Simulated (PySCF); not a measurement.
Gas-phase reaction: 2 In(CH₃)₂NH₂ + 6 H + C₂H₂ (acetylene) ⇌ 2 In(CH₃)₃.NH₃

Computed with PySCF and rigid-rotor harmonic-oscillator thermochemistry at 1 bar. † marks an energy on the PBE0/def2-TZVP geometry and frequencies; other levels use their own. MP2 and CCSD(T) freeze the core. Open shells (unrestricted): H (multiplicity 2); the rest are closed-shell singlets. In: scalar-relativistic def2 core potential, no spin-orbit coupling. Adducts (In(CH₃)₃.NH₃) have no counterpoise correction, and HF, PBE, BLYP, B3LYP and PBE0 lack dispersion. Methyl groups turn as free rotors in In(CH₃)₂NH₂. In(CH₃)₂NH₂, In(CH₃)₃.NH₃: computed as isolated molecules; such fragments, hydroxides, amides, oligomers or adducts are transient or little studied in the gas. MP2 isn't extrapolated to the basis-set limit; its ΔH°(298 K) is -1612.8 kJ in def2-SVP and -1642.3 kJ in def2-TZVPP. CCSD(T) isn't extrapolated to the basis-set limit. The harmonic model lacks anharmonicity and excited electronic states, which grow with temperature; levels with a mode under 35 cm⁻¹ are left out. Soft modes under 120 cm⁻¹ make the harmonic entropy rough for In(CH₃)₂NH₂, In(CH₃)₃.NH₃.

```csv
level,"ΔE electronic, kJ","ΔH°(298 K), kJ","ΔS°(298 K), J/K","ΔG°(600 K), kJ"
CCSD(T)/def2-SVP†,-1834,-1678,-729,-1234
M06-2X/def2-TZVP†,-1846,-1690,-729,-1247
MP2/def2-SVP†,-1768,-1613,-729,-1169
MP2/def2-TZVPP†,-1798,-1642,-729,-1199
PBE0/def2-TZVP,-1832,-1676,-729,-1233
LDA/def2-TZVP†,-2012,-1856,-729,-1413
ωB97X-V/def2-TZVP†,-1868,-1712,-729,-1269
```
ΔH° is lowest at LDA/def2-TZVP† and highest at MP2/def2-SVP†. No reference value is set beside these.
